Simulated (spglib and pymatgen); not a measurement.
Space group Cmcm (No. 63); a = 4.062 Å, b = 10.197 Å, c = 6.619 Å, α = β = γ = 90.00°

```tsv
atom	site	symmetry	x	y	z
Tb	4c	m2m	0.0000	0.5678	0.2500
Ga	8f	m..	0.0000	0.1501	0.5547
Ni	4c	m2m	0.0000	0.2883	0.2500
```

The cell is strained by -3 % along [110]; perpendicular directions and fractional coordinates are kept.

What space group results, and how do the sites split?

Monoclinic, point group 2/m (order 4, from 8), Pearson symbol mP8. Geometry alone; nothing is said of energy. Sites in one of the equivalent settings:

Space group P2₁/m (No. 11); a = 4.0457 Å, b = 6.6192 Å, c = 5.3234 Å, α = 90.00°, β = 111.13°, γ = 90.00°

```csv
atom,site,symmetry,x,y,z
Tb,2e,m,0.5678,0.2500,0.1356
Ga,4f,1,0.1501,0.5547,0.3001
Ni,2e,m,0.2883,0.2500,0.5766
```

Coordinates from mp-1079552 of the Materials Project (computed, not measured). (spglib and pymatgen; tolerance 0.01 Å.)
